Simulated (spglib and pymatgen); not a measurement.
Simulated powder pattern, Co Kα, λ = 1.79026 Å (kinematic, ideal powder, no thermal factors, no anomalous dispersion; the 14 strongest lines at most, above 1 %, up to 2θ = 90°):

```
2θ (°)  I/Imax (%)
------  ----------
20.41          1.5
23.61           51
33.63          100
41.50           41
48.30           34
54.44           27
60.14           41
70.70           21
75.72           14
80.62           19
85.45           16
```

To which candidate does the pattern belong?
A. Cs2NaScF6, Fm-3m (No. 225), a = b = c = 8.9929 Å, α = β = γ = 90.00°
B. NaTl2GaF6, Fm-3m (No. 225), a = b = c = 8.5667 Å, α = β = γ = 90.00°
C. NaScTl2F6, Fm-3m (No. 225), a = b = c = 8.7514 Å, α = β = γ = 90.00°

C, NaScTl2F6, Fm-3m (No. 225), a = b = c = 8.7514 Å, α = β = γ = 90.00°

Other candidates: Cs2NaScF6, DFT-relaxed, Materials Project mp-6204; NaTl2GaF6, DFT-relaxed, Materials Project mp-989561.

The structure is the DFT-relaxed one (GGA, GGA+U or r2SCAN) of Materials Project entry mp-1205541. Analysis: spglib and pymatgen, 0.01 Å.
